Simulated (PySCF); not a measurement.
Gas-phase reaction: 2 AlF3.NH3 = 2 AlH3 + 3 F2 + 2 N

Method: PySCF energies plus ideal-gas RRHO corrections (1 bar). † marks an energy on the PBE0/def2-TZVP geometry and frequencies; other levels use their own. MP2 and CCSD(T) freeze the core. 6-31G* has spherical d functions here. Open shells (unrestricted): N (multiplicity 4); the rest are closed-shell singlets. B3LYP is the form with VWN-RPA correlation. Adducts (AlF3.NH3) have no counterpoise correction, and HF, PBE, BLYP, B3LYP and PBE0 lack dispersion. AlF3.NH3, AlH3: computed as isolated molecules; such fragments, hydroxides, amides, oligomers or adducts are transient or little studied in the gas. MP2 isn't extrapolated to the basis-set limit; its ΔH°(298 K) is 3993.7 kJ in def2-SVP and 4122.4 kJ in def2-TZVPP. CCSD(T) isn't extrapolated to the basis-set limit; its ΔH°(298 K) is 3817.5 kJ in def2-SVP and 3938.3 kJ in def2-TZVPP. The harmonic model lacks anharmonicity and excited electronic states, which grow with temperature; levels with a mode under 35 cm⁻¹ are left out. Soft modes under 120 cm⁻¹ make the harmonic entropy rough for AlF3.NH3.

ΔH° and ΔS° at 298 K: B3LYP/6-31G* 3826 kJ, 636 J/K; CCSD(T)/def2-TZVPP† 3938 kJ, 626 J/K; MP2/def2-SVP† 3994 kJ, 626 J/K; PBE0/def2-QZVP† 4001 kJ, 626 J/K; r2SCAN/def2-TZVP† 3979 kJ, 626 J/K.

Q: With the heat capacities included, give log10 K (1 bar) at 800, 1000, 1200, 1800, 2500 K from B3LYP/6-31G*, CCSD(T)/def2-TZVPP†, MP2/def2-SVP†, PBE0/def2-QZVP†, r2SCAN/def2-TZVP†.

A: 
```tsv
T (K)	B3LYP/6-31G*	CCSD(T)/def2-TZVPP†	MP2/def2-SVP†	PBE0/def2-QZVP†	r2SCAN/def2-TZVP†
800	-216.5	-224.4	-228.0	-228.5	-227.0
1000	-166.5	-173.0	-175.9	-176.2	-175.1
1200	-133.2	-138.7	-141.1	-141.4	-140.5
1800	-77.8	-81.7	-83.3	-83.5	-82.9
2500	-46.9	-49.9	-51.1	-51.2	-50.7
```
